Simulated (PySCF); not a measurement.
H4MgOSeSi, SMILES [SiH3][O][Mg][SeH].

The structure is a stationary point at B3LYP-D3(BJ)/def2-SVP. The structure was generated by enumeration; whether it is a known compound was not checked. One conformer was computed; it need not be the lowest.

Two levels are set side by side: PBE/def2-TZVP (PySCF) and B3LYP/def2-TZVP (PySCF). Same geometry, gas phase. Differences are taken from unrounded values.

```tsv
quantity	B3LYP
orbital gap (eV)	4.91
highest occupied level (eV)	-6.79
lowest empty level (eV)	-1.89
dipole moment (D)	0.68
mean polarisability (bohr³)	81.0
```

### Question
What does PBE give, and how far is it from B3LYP? (Estimate from the structure and the level; the computed values follow.)

### Answer

```json
[
 {"quantity": "orbital gap (eV)", "PBE": "3.61", "PBE minus B3LYP": "-1.30"},
 {"quantity": "highest occupied level (eV)", "PBE": "-5.95", "PBE minus B3LYP": "0.85"},
 {"quantity": "lowest empty level (eV)", "PBE": "-2.33", "PBE minus B3LYP": "-0.45"},
 {"quantity": "dipole moment (D)", "PBE": "0.83", "PBE minus B3LYP": "0.15"},
 {"quantity": "mean polarisability (bohr³)", "PBE": "85.1", "PBE minus B3LYP": "4.1"}
]
```

Without exact exchange PBE keeps part of each electron's self-repulsion, which lifts occupied levels and narrows the gap. Loosely held outer electrons make PBE densities more polarisable. Differences between two approximate levels are no errors against the true value.

Rough cost on one machine, each run with all the roots and properties that it gave: B3LYP against PBE within a factor of 2.
